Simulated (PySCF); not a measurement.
Gas-phase reaction: SiH2F2 + SiF2 + Si2H6 = 4 SiH2F

Energies from PySCF, thermal terms from the rigid-rotor harmonic-oscillator model, ideal gas at 1 bar. † marks an energy on the PBE0/def2-TZVP geometry and frequencies; other levels use their own. MP2 freezes the core. 6-31G* has spherical d functions here. Open shells (unrestricted): SiH2F (multiplicity 2); the rest are closed-shell singlets. B3LYP is the form with VWN-RPA correlation. SiH2F: computed as isolated molecules; such fragments, hydroxides, amides, oligomers or adducts are transient or little studied in the gas. MP2 isn't extrapolated to the basis-set limit; its ΔH°(298 K) is 572.7 kJ in def2-SVP and 583.4 kJ in def2-TZVPP. The harmonic model lacks anharmonicity and excited electronic states, which grow with temperature; levels with a mode under 35 cm⁻¹ are left out. Internal rotation in Si2H6 is treated as a harmonic vibration of one conformer, which makes the entropy rough.

ΔH° and ΔS° at 298 K: B3LYP/6-31G* 585 kJ, 206 J/K; B3LYP/def2-TZVP† 562 kJ, 206 J/K; M06-2X/def2-TZVP† 571 kJ, 206 J/K; MP2/def2-SVP† 573 kJ, 206 J/K; PBE/def2-SVP 570 kJ, 205 J/K.

With the heat capacities included, give log10 K (1 bar) at 600, 1200, 1400, 1600, 2000 K from B3LYP/6-31G*, B3LYP/def2-TZVP†, M06-2X/def2-TZVP†, MP2/def2-SVP†, PBE/def2-SVP.


| T (K) | B3LYP/6-31G* | B3LYP/def2-TZVP† | M06-2X/def2-TZVP† | MP2/def2-SVP† | PBE/def2-SVP |
|---|---|---|---|---|---|
| 600 | -40.2 | -38.2 | -39.0 | -39.2 | -39.0 |
| 1200 | -15.0 | -14.0 | -14.4 | -14.5 | -14.4 |
| 1400 | -11.4 | -10.6 | -10.9 | -11.0 | -11.0 |
| 1600 | -8.7 | -8.0 | -8.3 | -8.4 | -8.4 |
| 2000 | -5.0 | -4.5 | -4.7 | -4.8 | -4.8 |
